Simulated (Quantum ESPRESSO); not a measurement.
Electric field gradients in K₂NaAlCl₆ (changed cell)

```yaml
crystal:
  lattice:
    - [0.00000, 5.03475, 5.18732]
    - [5.03475, 0.00000, 5.18732]
    - [5.03475, 5.03475, 0.00000]
  atoms:
    - { symbol: K, position: [0.75000, 0.75000, 0.75000] }
    - { symbol: K, position: [0.25000, 0.25000, 0.25000] }
    - { symbol: Na, position: [0.50000, 0.50000, 0.50000] }
    - { symbol: Al, position: [0.00000, 0.00000, 0.00000] }
    - { symbol: Cl, position: [0.76861, 0.23139, 0.23139] }
    - { symbol: Cl, position: [0.23139, 0.76861, 0.76861] }
    - { symbol: Cl, position: [0.23139, 0.76861, 0.23139] }
    - { symbol: Cl, position: [0.76861, 0.23139, 0.76861] }
    - { symbol: Cl, position: [0.22805, 0.22805, 0.77195] }
    - { symbol: Cl, position: [0.77195, 0.77195, 0.22805] }
```
The cell was made here from a computed Materials Project entry: strained by +2 % along the cube axis and by -1 % across it, atoms relaxed (PBE without dispersion, pw.x of a modified build of Quantum ESPRESSO, symmetry kept). The parent is K2NaAlCl6 in Fm-3m; whether this form has been observed was not checked. Stability against distortions was not tested.

Principal values are ordered |Vxx| ≤ |Vyy| ≤ |Vzz|, η = (Vxx − Vyy)/Vzz, and C_Q = eQVzz/h is given by its size. Cores are frozen. Against all-electron runs on small test molecules, this scheme's |Vzz| missed by −7 % on Al, −3 to −9 % on Cl. Na had no test against all-electron runs. The structure is static (0 K, no zero-point motion).

Quadrupole moments taken as inputs (sizes, barn, from the tables of PySCF and pymatgen): ³⁹K 0.0585, ²³Na 0.104, ²⁷Al 0.1466, ³⁵Cl 0.0817.

Task: What do the calculations give at each independent site (field gradients by PBE PAW (JTH datasets; density from pw.x of Quantum ESPRESSO, gradients reconstructed from it by a script), 30 Ha, k-mesh 4×4×4 through Γ)?

Result: 
```json
[
 {"site": "K (atoms 1, 2)", "site symmetry": "-4m2", "Vzz (a.u.)": "under 0.02", "η_Q": "–", "∣C_Q∣ (MHz)": "under 0.27 (³⁹K)"},
 {"site": "Na (atom 3)", "site symmetry": "4/mmm", "Vzz (a.u.)": "0.033", "η_Q": "0.00", "∣C_Q∣ (MHz)": "0.82 (²³Na)"},
 {"site": "Al (atom 4)", "site symmetry": "4/mmm", "Vzz (a.u.)": "0.043", "η_Q": "0.00", "∣C_Q∣ (MHz)": "1.47 (²⁷Al)"},
 {"site": "Cl1 (atoms 5, 6, 7, 8)", "site symmetry": "m2m", "Vzz (a.u.)": "1.150", "η_Q": "0.05", "∣C_Q∣ (MHz)": "22.1 (³⁵Cl)"},
 {"site": "Cl2 (atoms 9, 10)", "site symmetry": "4mm", "Vzz (a.u.)": "1.116", "η_Q": "0.00", "∣C_Q∣ (MHz)": "21.4 (³⁵Cl)"}
]
```
